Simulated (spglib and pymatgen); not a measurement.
Simulated powder pattern, Co Kα, λ = 1.79026 Å (kinematic, ideal powder, no thermal factors, no anomalous dispersion; the 14 strongest lines at most, above 1 %, up to 2θ = 90°):

```tsv
2θ (°)	I/Imax (%)
20.17	4.9
23.33	2.5
33.23	100
41.00	26
47.71	46
53.76	3.0
59.38	34
63.38	2.1
69.77	26
74.69	2.1
79.50	19
84.23	7.1
88.93	8.5
```

Which structure gives this pattern?
A) KRb2VF6, Fm-3m (No. 225), a = b = c = 8.8535 Å, α = β = γ = 90.00°
B) KRb2GaF6, Fm-3m (No. 225), a = b = c = 8.7571 Å, α = β = γ = 90.00°
C) KRb2AsF6, Fm-3m (No. 225), a = b = c = 9.2427 Å, α = β = γ = 90.00°
D) K2NaVF6, Fm-3m (No. 225), a = b = c = 8.4760 Å, α = β = γ = 90.00°

A, KRb2VF6, Fm-3m (No. 225), a = b = c = 8.8535 Å, α = β = γ = 90.00°

Other candidates: KRb2GaF6, DFT-relaxed, Materials Project mp-13190; KRb2AsF6, DFT-relaxed, Materials Project mp-1113892; K2NaVF6, DFT-relaxed, Materials Project mp-1080537.

Structure: Materials Project mp-557411, relaxed with DFT. Worked out with spglib and pymatgen to 0.01 Å.
